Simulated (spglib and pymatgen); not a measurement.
A powder of Nd(NiSb)2 is tetragonal.

Simulated powder pattern, Fe Kα, λ = 1.93735 Å (kinematic, ideal powder, no thermal factors, no anomalous dispersion; the 18 strongest lines at most, above 1 %, up to 2θ = 90°):

```json
[
 {"2θ (°)": "36.62", "I/Imax (%)": "37"},
 {"2θ (°)": "41.04", "I/Imax (%)": "100"},
 {"2θ (°)": "42.50", "I/Imax (%)": "45"},
 {"2θ (°)": "52.76", "I/Imax (%)": "55"},
 {"2θ (°)": "57.23", "I/Imax (%)": "16"},
 {"2θ (°)": "60.46", "I/Imax (%)": "17"},
 {"2θ (°)": "68.93", "I/Imax (%)": "46"},
 {"2θ (°)": "77.61", "I/Imax (%)": "19"},
 {"2θ (°)": "77.86", "I/Imax (%)": "18"},
 {"2θ (°)": "84.37", "I/Imax (%)": "14"},
 {"2θ (°)": "89.02", "I/Imax (%)": "1.4"},
 {"2θ (°)": "89.26", "I/Imax (%)": "7.1"}
]
```

Question: Index the lines and give the lattice centring and cell parameters.

Answer: Centring I, a = b = 4.3603 Å, c = 10.7190 Å, α = β = γ = 90.00°. Lines: 36.62° (110), 41.04° (103), 42.50° (112), 52.76° (200), 57.23° (114), 60.46° (105), 68.93° (213), 77.61° (116), 77.86° (220), 84.37° (215), 89.02° (206), 89.26° (310). The structure behind the pattern has space group I4/mmm (No. 139); the lines alone need not fix it.

Structure: Materials Project mp-568161, relaxed with DFT. Analysis: spglib and pymatgen, 0.01 Å.
